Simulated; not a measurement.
# Gaps and decay in BeTe/ZnSe stacks, part 3 of 5

Wanted: band edges and complex bands along the stacking of BeTe/ZnSe. The crystals are BeTe zinc blende(111) and ZnSe zinc blende(111), on a common net of side 4.002 Å (+0.0 % and -1.4 % against typed lattice constants near PBE's). Layer spacings come from each crystal relaxed along the normal on that net, and the joins take bond lengths estimated from both crystals. The stacks are then relaxed. The first steps treat the bulk crystals alone.

PBE DFT, plane waves, PAW files (the session's first sound run).

So far, gap on path (eV): step 3 (the bulk crystal and its band edges, strain -0.0001, crystal BeTe zinc …) 2.02; step 5 (band edges, strain -0.014, crystal ZnSe zinc blende(111)) 1.17.

## (7) Band edges of the superlattice, atomic layers of each crystal 6×2

The band edges of this cell are searched, off the mesh as well. The next step's energy window follows from its gap.

The input, input.yaml:

```yaml
crystal:
  lattice:
    - [4.002, 0.0, 0.0]
    - [-2.001, 3.4658336659, 0.0]
    - [2.001, -1.1552778886, 13.1485059714]
  atoms:
    - { symbol: Te, position: [0.0001556682, -0.0001556682, -0.0004599275] }
    - { symbol: Be, position: [0.3127739236, 0.6872260764, 0.0616789064] }
    - { symbol: Te, position: [0.2505523011, 0.7494476989, 0.2483078505] }
    - { symbol: Be, position: [0.563022282, 0.436977718, 0.3108994073] }
    - { symbol: Te, position: [0.5009011919, 0.4990988081, 0.4972719919] }
    - { symbol: Be, position: [-0.1868757529, 0.1868757529, 0.5606114319] }
    - { symbol: Se, position: [-0.2434437542, 0.2434437542, 0.730382057] }
    - { symbol: Zn, position: [0.0677356712, 0.9322643288, 0.7968436902] }
kpoints:
  mp_grid: { grid: [8, 8, 2] }
  band_path: { path: [VBM, CBM], npoints: 24 }
scf:
  occupations: { method: fixed }
  max_iter: 120
hamiltonian:
  xc: pbe
output:
  eigenvalues: true
  write_potential: true
  write_density: true
  volumetric_format: npy
  elf: true
```

Launch:

```bash
> dft run input.yaml --threads 4 --pin off --max-ram 10240MiB --backend cpu --events-out ev --progress --plain --runs-dir out
```

Numbers of over 12 decimals in the logs are rounded to 6 here.

What it wrote:

```text
[...]
Crystal: 8 atoms, lattice volume = 182.373 Å³
Basis set: ecut = 420 eV, 3571 PW (Γ)
Bands: 50, of which v1, the nominal top of the filled ones, is band 41 counted from 1 (40 counted from 0)
Symmetry: 2 space group operations
[...]
k-points: 42 of 128 (time reversal used)
[...]
SCF iter   1: F=—  HF=-30009.950938 eV  |F-HF|=—  |Δ(HF+E_count)|=         —  Δρ=7.70e-4  dr2=6.80e-3  ethr=1.77e-3  ⟨swp⟩=6.0  Hψ=7805  notcnv=0  defer=266
[...]
SCF iter   7: F=-30009.948858 eV  HF=-30009.948858 eV  |F-HF|=4.67e-8  |Δ(HF+E_count)|=   3.82e-7  Δρ=4.72e-6  dr2=4.90e-8  ethr=1.22e-10  ⟨swp⟩=13.4  Hψ=10946  notcnv=0
SCF 1 converged in 7 iterations: F = -30009.948858 eV  dr2 = 4.90e-8
[...]
SCF converged after 7 iterations
Free energy (F): -30009.948858 eV
[...]
Internal energy: -30009.948858 eV  (E = F + TS)
E sigma→0 (E₀):  -30009.948858 eV
Fermi energy:    7.127528 eV
[...]
--- Band table (eV; the first three rows and the last of 42) ---
  k-point 0: bands = [... 37 lower, 6.6035, 6.9326, 7.1275, 7.1275, 8.9079, 10.3266, 10.5226, 10.7386, ... 5 higher]
  k-point 1: bands = [... 37 lower, 6.7759, 6.7759, 7.0298, 7.0299, 9.2560, 10.3157, 10.6098, 10.7468, ... 5 higher]
  k-point 2: bands = [... 37 lower, 6.1308, 6.5157, 6.8086, 6.8780, 9.5620, 10.6763, 10.8003, 11.0085, ... 5 higher]
  k-point 41: bands = [... 37 lower, 5.1822, 5.3495, 5.6407, 5.8881, 9.5986, 9.7375, 10.1906, 10.5442, ... 5 higher]
```

Wall time 54 s (4 threads of AMD EPYC 7R43, shared host); peak memory 0.89 GiB; 3.5 min of CPU time.

Numbers from this step:

```yaml
free_energy: -30009.9489 eV
fermi_energy: 7.128 eV
gap_on_the_k_mesh: 1.780 eV
gap_on_path: 1.780 eV, by band count; negative where bands overlap
```

Levels at VBM (eV): -6.93, -6.93, -6.81, -6.65, -6.65, -5.48, -3.53, -3.20, -1.21, -1.21, -0.80, -0.80, -0.52, -0.52, -0.19, 0.00, 0.00, 1.78, 3.20, 3.40, 3.61, 3.90, 3.90, 4.20, 4.54, 4.54.

ELF in the ca plane at fractional y = 0.187, with atoms of Be and Se within 0.2 Å of it. It is the smooth field of the valence electrons, not physical close to the nuclei.

Ten even steps from '0' (0.00) to '9' (0.87), each cell a mean:
```
55664100000000000133211588889863214665
66652000001000000121000699867885201356
55531000122210001244100699733786300124
12210001355531113567632589854786300001
01000013578863235678874368888986200000
32210013689974356667874225788874201223
66520002579974456666774101355432113556
66651001356753346666774100122222225666
45663000123332235677874100111122236765
34664100011110013578874112343222236754
44664100000000001367863346787522226764
```
Columns run along c (13.3 Å), rows up along a (4.0 Å). Atoms in or near the plane, at fractional coordinates: Be at (0.56, 0.81), Se at (0.73, 0.76).

Valence density in the ca plane at fractional y = 0.187, with atoms of Be and Se within 0.2 Å of it. It is the smooth field of the valence electrons, not physical close to the nuclei.

Values in e/Å³, 6 rows by 16 columns, each cell a mean:
```
 1  0  0  0  0  0  0  0  0  0  0  3  1  0  0  0
 0  0  0  0  0  0  0  0  0  0  1 13  5  0  0  0
 0  0  0  0  0  0  0  0  0  0  0  2  1  0  0  0
 0  0  0  0  0  0  0  0  0  0  0  0  0  0  0  0
 1  0  0  0  0  0  0  0  0  0  0  0  0  0  0  1
 2  0  0  0  0  0  0  0  0  0  0  0  0  0  0  1
```
Columns run along c (13.3 Å), rows up along a (4.0 Å). Atoms in or near the plane, at fractional coordinates: Be at (0.56, 0.81), Se at (0.73, 0.76).

Electrostatic potential energy in the ca plane at fractional y = 0.187, with atoms of Be and Se within 0.2 Å of it. With pseudopotentials it is smooth inside the atoms' cores, unlike the true potential.

Values in eV, 6 rows by 16 columns, each cell a mean:
```
 -4   7  11  11  11  11  11   9  -8  -9   2  -9  -3   9  10   2
  9  10  11  11  10  10  11   9  -6 -11  -2  -4  -7   8  11  10
 11  11  11   9   6   7  10   7   6   5   6  -7  -6   9  11  11
  7  10  11   9   5   5   9   1   3  10  11   8   5   8  10   7
 -8   7  11  11   9   9  10   5   4  10  11   9   1   2   8  -6
 -7   3  11  11  11  11  11   9   5   6  10   7   4   5   7  -7
```
Columns run along c (13.3 Å; values clipped at the 3rd and 97th percentile), rows up along a (4.0 Å). Atoms in or near the plane, at fractional coordinates: Be at (0.56, 0.81), Se at (0.73, 0.76).

The searched edges give 1.78 eV, as on the mesh.

## (8) Minibands and complex bands along the stacking, atomic layers of each crystal 6×2, gap between the searched band edges 1.78036 eV

This step: PBE DFT, plane waves, PAW files; complex bands by layer matching along the plane's normal.

The whole cell is now the period, so open channels are minibands and Im kz is the decay through the stack.

Changes to input.yaml since step 7:

```diff
@@ -16,3 +16,2 @@
   mp_grid: { grid: [8, 8, 2] }
-  band_path: { path: [VBM, CBM], npoints: 24 }
 scf:
@@ -24,5 +23,6 @@
   eigenvalues: true
-  write_potential: true
-  write_density: true
-  volumetric_format: npy
-  elf: true
+  transmission:
+    leads: [[0, 0]]
+    kpoints: [[0.0, 0.0], [0.5, 0.0]]
+    e_range: [-1.5, 3.28]
+    de: 0.07
```

What it wrote:

```text
[...]
Crystal: 8 atoms, lattice volume = 182.373 Å³
Basis set: ecut = 420 eV, 3571 PW (Γ)
Bands: 50, of which v1, the nominal top of the filled ones, is band 41 counted from 1 (40 counted from 0)
Symmetry: 2 space group operations
[...]
k-points: 42 of 128 (time reversal used)
[...]
SCF iter   1: F=—  HF=-30009.950938 eV  |F-HF|=—  |Δ(HF+E_count)|=         —  Δρ=7.70e-4  dr2=6.80e-3  ethr=1.77e-3  ⟨swp⟩=6.0  Hψ=7805  notcnv=0  defer=266
[...]
SCF iter   7: F=-30009.948858 eV  HF=-30009.948858 eV  |F-HF|=4.67e-8  |Δ(HF+E_count)|=   3.82e-7  Δρ=4.72e-6  dr2=4.90e-8  ethr=1.22e-10  ⟨swp⟩=13.4  Hψ=10946  notcnv=0
SCF 1 converged in 7 iterations: F = -30009.948858 eV  dr2 = 4.90e-8
[...]
transmission: 17 of 34 steps passed
transmission: 34 of 34 steps passed
SCF converged after 7 iterations
Free energy (F): -30009.948858 eV
[...]
Internal energy: -30009.948858 eV  (E = F + TS)
E sigma→0 (E₀):  -30009.948858 eV
Fermi energy:    7.127528 eV
[...]
--- Band table (eV; the first three rows and the last of 42) ---
  k-point 0: bands = [... 37 lower, 6.6035, 6.9326, 7.1275, 7.1275, 8.9079, 10.3266, 10.5226, 10.7386, ... 5 higher]
  k-point 1: bands = [... 37 lower, 6.7759, 6.7759, 7.0298, 7.0299, 9.2560, 10.3157, 10.6098, 10.7468, ... 5 higher]
  k-point 2: bands = [... 37 lower, 6.1308, 6.5157, 6.8086, 6.8780, 9.5620, 10.6763, 10.8003, 11.0085, ... 5 higher]
  k-point 41: bands = [... 37 lower, 5.1822, 5.3495, 5.6407, 5.8881, 9.5986, 9.7375, 10.1906, 10.5442, ... 5 higher]
--- Transmission ---
  basis      : 121 plane waves across, 17 finite elements along
  points     : 2, as listed
  energies   : 69 from -1.500000 to 3.260000 eV about the Fermi level, 0.070000 eV apart; the leads are filled to 0.890183 eV, and channels, transmission and decay are at 0.880000 eV
  crystal 0  : Te3Be3Se1Zn1, at the sites [0, 0], period 13.1485 Å: whole cells are its period
    offset         : up to 0.0000 Å between an atom of the period and one for which it stands
    channels       : 0.000000e0 a spin
    conductance    : none, the energies end too early or step too widely for 300 K: set another output.transmission.e_range or a lower de, or, where they end at an eighth of basis.ecutwfc, a higher one
    slowest decay  : 0.1279 /Å at (0.0000, 0.0000)
```

Elapsed: 17 s, on 4 threads; peak memory 0.79 GiB; 65 s of CPU time.

This step gave:

```
decay constant at the filling level, zone centre          : 0.1279 Å⁻¹
decay constant at the filling level, slowest listed point : 0.1279 Å⁻¹
```

Lower lead, k parallel (0, 0); values up to 1.371 1/Å, a degenerate pair printed once or twice; energies at which all values exceed this have no row. The Im kz of the slowest decaying states by energy, zero at the highest filled level on the SCF mesh:

```
energy (eV)  decay 1 (Å⁻¹)  decay 2 (Å⁻¹)  decay 3 (Å⁻¹)  decay 4 (Å⁻¹)
      -1.50         0.0172          0.410           0.41           1.26
      -1.29          0.243          0.243           1.24              -
      -1.15          0.118          0.118           1.23              -
      -0.94         0.0871         0.0871           1.21              -
      -0.73         0.0842         0.0842           1.19              -
      -0.52           1.18           1.36              -              -
      -0.38           1.16           1.33              -              -
      -0.17         0.0266         0.0836         0.0836           1.15
      -0.03         0.0661           1.13           1.28              -
       0.04         0.0777          0.109          0.109           1.13
       0.18         0.0948          0.213           1.11           1.11
       0.39          0.112          0.289           1.09           1.21
       0.60          0.122          0.335           1.07           1.18
       0.81          0.127          0.366           1.05           1.14
       0.95          0.128          0.381          0.381           1.04
       1.16          0.124          0.397           1.02           1.10
       1.37          0.113          0.407          0.996          0.996
       1.58         0.0889          0.412          0.973           1.07
       1.72         0.0533          0.413          0.958          0.958
       1.93          0.412          0.934          0.992              -
       2.14         0.0314          0.407          0.822          0.908
       2.28          0.110          0.401          0.741          0.891
       2.49          0.170          0.389          0.620          0.864
       2.70          0.221          0.374          0.481          0.836
       2.91          0.262          0.321          0.354          0.806
       3.05          0.232          0.236          0.337          0.786
       3.26          0.136          0.306          0.753          0.753
```

Lower lead, k parallel (0.5, 0); values up to 1.371 1/Å, a degenerate pair printed once or twice; energies at which all values exceed this have no row. Table of Im kz of the slowest decaying states by energy, zero at the highest filled level on the SCF mesh:

```
energy (eV)  decay 1 (Å⁻¹)  decay 2 (Å⁻¹)  decay 3 (Å⁻¹)  decay 4 (Å⁻¹)
    -1.5000          0.276           1.09              -              -
    -1.2200          0.291           1.05              -              -
    -1.0100         0.0814          0.109          0.298           1.02
    -0.7300          0.142          0.239          0.304          0.981
    -0.5200          0.168          0.289          0.306          0.948
    -0.2400          0.191          0.305          0.334          0.903
    -0.0300          0.203          0.302          0.358          0.869
     0.2500          0.213          0.295          0.382          0.820
     0.5300          0.217          0.285          0.398          0.769
     0.7400          0.216          0.276          0.407          0.729
     1.0200          0.211          0.260          0.414          0.671
     1.2300          0.203          0.245          0.416          0.624
     1.5100          0.186          0.222          0.417          0.556
     1.7200          0.164          0.201          0.414          0.499
     2.0000          0.111          0.167          0.409          0.413
     2.2800          0.117          0.311          0.400              -
     2.4900         0.0237         0.0369          0.229          0.391
     2.7700         0.0254          0.119          0.377              -
     2.9800         0.0493          0.364              -              -
     3.2600         0.0447         0.0685          0.344              -
```

At the listed wavevectors the last open channel is at -0.03 eV and the next at +1.79 eV on the grid. At +0.88 eV, the grid energy nearest the filling level (the middle of the gap on the SCF mesh), the slowest state at the listed wavevectors decays with κ = 0.128 Å⁻¹, its amplitude falling by e over 7.8 Å.

## (9) Relaxing the interfaces, stack BeTe 8 / ZnSe 8, atomic layers of each crystal 8×8

This step: PBE DFT, plane waves, PAW files.

System of this step: BeTe (8) / ZnSe (8). The cell holds 16 atoms: 4 Te, 4 Be, 4 Se and 4 Zn. Its edges and angles: a = 4.002 Å, b = 4.002 Å, c = 26.529 Å, α = 85.7°, β = 94.3°, γ = 120.0°. Regions: 0: BeTe, 8 atoms (4 Te and 4 Be); 1: ZnSe, 8 atoms (4 Se and 4 Zn). The structure's axis is c.

The stack is relaxed at a fixed cell, since the spacings at the joins were only estimated. The total length stays as laid.

The input, input.yaml:

```yaml
crystal:
  lattice:
    - [4.002, 0.0, 0.0]
    - [-2.001, 3.4658336659, 0.0]
    - [-2.001, 1.1552778886, 26.428439282]
  atoms:
    - { symbol: Te, position: [0.0, 0.0, 0.0] }
    - { symbol: Be, position: [0.3436565273, 0.6563434727, 0.030969582] }
    - { symbol: Te, position: [0.3745855874, 0.6254144126, 0.1237567622] }
    - { symbol: Be, position: [0.7182421147, 0.2817578853, 0.1547263442] }
    - { symbol: Te, position: [0.7491711748, 0.2508288252, 0.2475135244] }
    - { symbol: Be, position: [0.0928277021, -0.0928277021, 0.2784831064] }
    - { symbol: Te, position: [0.1237567622, -0.1237567622, 0.3712702866] }
    - { symbol: Be, position: [0.4674132895, 0.5325867105, 0.4022398686] }
    - { symbol: Se, position: [0.4957299362, 0.5042700638, 0.4871898086] }
    - { symbol: Zn, position: [0.8398905382, 0.1601094618, 0.5196716147] }
    - { symbol: Se, position: [0.8711443488, 0.1288556512, 0.6134330464] }
    - { symbol: Zn, position: [0.2153049508, -0.2153049508, 0.6459148525] }
    - { symbol: Se, position: [0.2465587614, -0.2465587614, 0.7396762842] }
    - { symbol: Zn, position: [0.5907193634, 0.4092806366, 0.7721580903] }
    - { symbol: Se, position: [0.621973174, 0.378026826, 0.865919522] }
    - { symbol: Zn, position: [0.966133776, 0.033866224, 0.8984013281] }
kpoints:
  mp_grid: { grid: [8, 8, 2] }
scf:
  occupations: { method: fixed }
  max_iter: 120
hamiltonian:
  xc: pbe
output:
  eigenvalues: false
  forces: true
relax:
  f_tol: 0.02
  max_steps: 40
```

What it wrote:

```text
[...]
Crystal: 16 atoms, lattice volume = 366.569 Å³
Basis set: ecut = 420 eV, 7217 PW (Γ), exchange–correlation on 54×54×360 points (8 copies of the dense FFT grid, shifted against one another)
Bands: 111, of which v1, the nominal top of the filled ones, is band 92 counted from 1 (91 counted from 0)
Symmetry: 2 space group operations
k-points: 42 of 128 (time reversal used)
[...]
SCF iter   1: F=—  HF=-63452.006888 eV  |F-HF|=—  |Δ(HF+E_count)|=         —  Δρ=1.06e-3  dr2=1.12e-1  ethr=1.77e-3  ⟨swp⟩=5.8  Hψ=15848  notcnv=0  defer=679
[...]
SCF iter   6: F=-63451.987581 eV  HF=-63451.987580 eV  |F-HF|=1.05e-6  |Δ(HF+E_count)|=   9.53e-6  Δρ=2.73e-5  dr2=3.53e-6  ethr=5.43e-9  ⟨swp⟩=5.0  Hψ=16061  notcnv=0
SCF 1 converged in 6 iterations: F = -63451.987581 eV  dr2 = 3.53e-6
[...]
relax step   1: F+E_penalty+E_count = -63451.98758098 eV  Δ(F+E_penalty+E_count) = +0.000e0 eV  max|allowed force component| = 9.453e-2 eV/Å  Δτ_max = 0.0000 Å  (6 SCF iters, dr2 threshold 1.00e-5 eV, accepted)
[...]
SCF iter   6: F=-63451.988191 eV  HF=-63451.988191 eV  |F-HF|=1.84e-7  |Δ(HF+E_count)|=   9.17e-7  Δρ=7.67e-6  dr2=3.69e-7  ethr=3.04e-10  ⟨swp⟩=3.0  Hψ=18133  notcnv=0
SCF 2 converged in 6 iterations: F = -63451.988191 eV  dr2 = 3.69e-7
relax step   2: F+E_penalty+E_count = -63451.98819114 eV  Δ(F+E_penalty+E_count) = -6.102e-4 eV  max|allowed force component| = 4.688e-2 eV/Å  Δτ_max = 0.0204 Å  (6 SCF iters, dr2 threshold 5.59e-7 eV, accepted)
SCF iter   1: F=—  HF=-63451.989276 eV  |F-HF|=—  |Δ(HF+E_count)|=         —  Δρ=7.63e-4  dr2=1.24e-3  ethr=8.99e-6  ⟨swp⟩=5.9  Hψ=9399  notcnv=0  defer=714
[...]
SCF iter   6: F=-63451.988983 eV  HF=-63451.988983 eV  |F-HF|=6.01e-8  |Δ(HF+E_count)|=  4.73e-10  Δρ=3.95e-6  dr2=9.18e-8  ethr=5.43e-11  ⟨swp⟩=3.0  Hψ=18108  notcnv=0
SCF 3 converged in 6 iterations: F = -63451.988983 eV  dr2 = 9.18e-8
relax step   3: F+E_penalty+E_count = -63451.98898297 eV  Δ(F+E_penalty+E_count) = -7.918e-4 eV  max|allowed force component| = 1.148e-2 eV/Å  Δτ_max = 0.0127 Å  (6 SCF iters, accepted)
SCF converged after 6 iterations
Free energy (F): -63451.988983 eV
[...]
Internal energy: -63451.988983 eV  (E = F + TS)
E sigma→0 (E₀):  -63451.988983 eV
Fermi energy:    7.080036 eV
[...]
--- Forces (eV/Å), atoms counted from 1 ---
  atom   1  Te     0.00000010    -0.00000006     0.00104573
  atom   2  Be    -0.00000023     0.00000013     0.00508119
  atom   3  Te     0.00000047    -0.00000027    -0.00401849
  atom   4  Be    -0.00000062     0.00000036     0.00222298
  atom   5  Te     0.00000051    -0.00000030    -0.00160301
  atom   6  Be    -0.00000075     0.00000043     0.00252309
  atom   7  Te     0.00000040    -0.00000023    -0.01099123
  atom   8  Be    -0.00000059     0.00000034    -0.00512823
  atom   9  Se     0.00000086    -0.00000050     0.01147820
  atom  10  Zn    -0.00000048     0.00000028     0.00648044
  atom  11  Se     0.00000009    -0.00000005    -0.00446477
  atom  12  Zn     0.00000011    -0.00000006     0.00352264
  atom  13  Se     0.00000018    -0.00000010    -0.00400404
  atom  14  Zn    -0.00000009     0.00000005     0.00368875
  atom  15  Se    -0.00000016     0.00000009    -0.00264625
  atom  16  Zn     0.00000028    -0.00000016    -0.00327803
  max |Σ_I F_I| component: 9.10e-5 eV/Å
--- Relaxed structure (3 steps of the walk, 3 accepted, 0 SCFs on fresh bases) ---
  F+E_penalty+E_count = -63451.98898297 eV   max|allowed force component| = 1.148e-2 eV/Å
  atoms:
    - { symbol: Te, position: [-3.3693255547866645e-5, 3.369325554777179e-5, -0.000102133] }
    - { symbol: Be, position: [0.343560, 0.656440, 0.030680] }
    - { symbol: Te, position: [0.374527, 0.625473, 0.123581] }
    - { symbol: Be, position: [0.718208, 0.281792, 0.154625] }
    - { symbol: Te, position: [0.749136, 0.250864, 0.247408] }
    - { symbol: Be, position: [0.092820, -0.092820, 0.278461] }
    - { symbol: Te, position: [0.123739, -0.123739, 0.371217] }
    - { symbol: Be, position: [0.467530, 0.532470, 0.402590] }
    - { symbol: Se, position: [0.495671, 0.504329, 0.487015] }
    - { symbol: Zn, position: [0.839862, 0.160138, 0.519586] }
    - { symbol: Se, position: [0.871106, 0.128894, 0.613319] }
    - { symbol: Zn, position: [0.215308, -0.215308, 0.645925] }
    - { symbol: Se, position: [0.246566, -0.246566, 0.739699] }
    - { symbol: Zn, position: [0.590755, 0.409245, 0.772264] }
    - { symbol: Se, position: [0.622028, 0.377972, 0.866082] }
    - { symbol: Zn, position: [0.966325, 0.033675, 0.898975] }
[...]
```

Wall time 88 s (4 threads); peak memory 1.8 GiB.

Step by step:

```
step  energy less that of the first step (eV)  largest force component (eV/Å)
   1                                   0.0000                          0.0945
   2                                  -0.0006                          0.0469
   3                                  -0.0014                          0.0115
```

The atoms that moved most (Å):

```
atom     dx     dy      dz  length
Zn16  0.000  0.000   0.015   0.015
 Be8  0.000  0.000   0.009   0.009
 Be2  0.000  0.000  -0.008   0.008
```

This step gave:

* free energy: -63451.9890 eV
* Fermi energy: 7.080 eV

The largest force component on a free atom ends at 0.011 eV/Å.

(Part 3 of 5 ends here.)

[Logs are printed without paths, hosts, clocks, repeated set-up lines and the standing remarks that a program may print on its own settings, such as how far it seeks lower states.]

[Hosts, paths, dates, database ids (printed as entryN), source tags and the programs' standing remarks are cut or masked in the printed files.]
